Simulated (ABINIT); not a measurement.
A self-consistent single point of GeTe (R3m, 2 atoms in the cell) with ABINIT.

Method: PBEsol, norm-conserving pseudopotentials (PseudoDojo nc-sr-04 PBEsol standard) (plane waves; ABINIT 10.0.3).

```yaml
crystal:
  lattice:
    - [2.12654, 1.22776, 3.73532]
    - [-2.12654, 1.22776, 3.73532]
    - [0.00000, -2.45552, 3.73532]
  atoms:
    - { symbol: Ge, position: [0.99223, 0.99223, 0.99223] }
    - { symbol: Te, position: [0.52878, 0.52878, 0.52878] }
```

Reference input (self-consistent single point, DFT, PBEsol, plane waves, norm-conserving pseudopotentials (PseudoDojo nc-sr-04 PBEsol standard)): pseudos = [Ge.upf, Te.upf]; ecut = 82 Ry; occopt = 1; ngkpt = 6 6 6; nshiftk = 1; shiftk = 0 0 0; potentials = PseudoDojo nc-sr-04 PBEsol standard; nband = 19; kptopt = 1; nstep = 50; tolvrs = 1e-12. This run's input differs from it in these lines:

```diff
@@ -19,3 +19,3 @@
 kptopt 1
-ngkpt 6 6 6
+ngkpt 4 4 4
 nshiftk 1
```

Log, with long lists cut:

```
--- !BeginCycle
solver: {iscf: 7, nstep: 50, nline: 4, wfoptalg: 0, }
tolerances: {tolvrs: 1.00E-12, }
...

     iter   Etot(hartree)      deltaE(h)  residm     vres2
 ETOT  1  -190.14148443519    -1.901E+02 1.089E+00 2.973E+03
 ETOT  2  -193.21696247471    -3.075E+00 1.345E-01 5.717E+03
 ETOT  3  -193.72919832228    -5.122E-01 1.676E-02 7.179E+02
 ETOT  4  -193.76759319379    -3.839E-02 2.526E-03 4.334E+02
 ETOT  5  -193.79971122828    -3.212E-02 9.688E-04 1.469E+02
   [... 7 lines left out ...]
 ETOT 13  -193.81549469998    -7.105E-12 1.150E-05 4.020E-09
 ETOT 14  -193.81549469998    -2.558E-13 4.685E-05 8.016E-11
 ETOT 15  -193.81549469998     4.377E-12 5.764E-06 4.067E-12
 ETOT 16  -193.81549469998    -6.679E-12 2.399E-05 3.960E-13
 At SCF step   16       vres2   =  3.96E-13 < tolvrs=  1.00E-12 =>converged.

 Cartesian components of stress tensor (hartree/bohr^3)
  sigma(1 1)=  1.18468068E-04  sigma(3 2)=  0.00000000E+00
  sigma(2 2)=  1.18468068E-04  sigma(3 1)=  0.00000000E+00
  sigma(3 3)=  1.39699208E-04  sigma(2 1)=  0.00000000E+00

 ----iterations are completed or convergence reached----

 reduced coordinates (array xred) for    2 atoms
       0.992230000004      0.992230000004      0.992230000004
       0.528777000002      0.528777000002      0.528777000002
 cartesian forces (eV/Angstrom) at end:
    1     -0.00000000000000    -0.00000000000000    -0.22868383232938
    2     -0.00000000000000    -0.00000000000000     0.22868383232938
 frms,max,avg= 1.3203067E-01 2.2868383E-01   0.000E+00  0.000E+00 -3.299E-06 e/A
   [... lines left out ...]
 Fermi (or HOMO) energy (hartree) =   0.13074   Average Vxc (hartree)=  -0.36660
   [... lines left out ...]
total_energy        : -1.93815494699984E+02
total_energy_eV     : -5.27398782429705E+03
band_energy         : -2.02561135754011E+01
...

-Cartesian components of stress tensor (GPa)         [Pressure= -3.6937E+00 GPa]
- sigma(1 1)=  3.48545031E+00  sigma(3 2)=  0.00000000E+00
- sigma(2 2)=  3.48545031E+00  sigma(3 1)=  0.00000000E+00
- sigma(3 3)=  4.11009190E+00  sigma(2 1)=  0.00000000E+00

 Calculation completed.
```

The run converged in 16 iterations. Against the reference run the free energy goes down by 16.9 meV/atom, the pressure goes from -3.51 to -3.69 GPa, the largest force goes from 0.073 to 0.229 eV/Å and the gap on the mesh goes from 0.637 to 0.823 eV.

The starting cell comes from a database of computed structures (which also holds hypothetical and non-ambient phases and stackings), without a prior relaxation at this level. Its lattice was rescaled by a random factor within 2.5 % of one. Spin-orbit coupling is off. With a pressure of about -4 GPa the cell is away from its equilibrium volume at this level. Another mesh or the band path of this cell gives a smaller gap, so this value is not converged in the mesh.

Cost on one core of a shared machine: roughly 2 min.
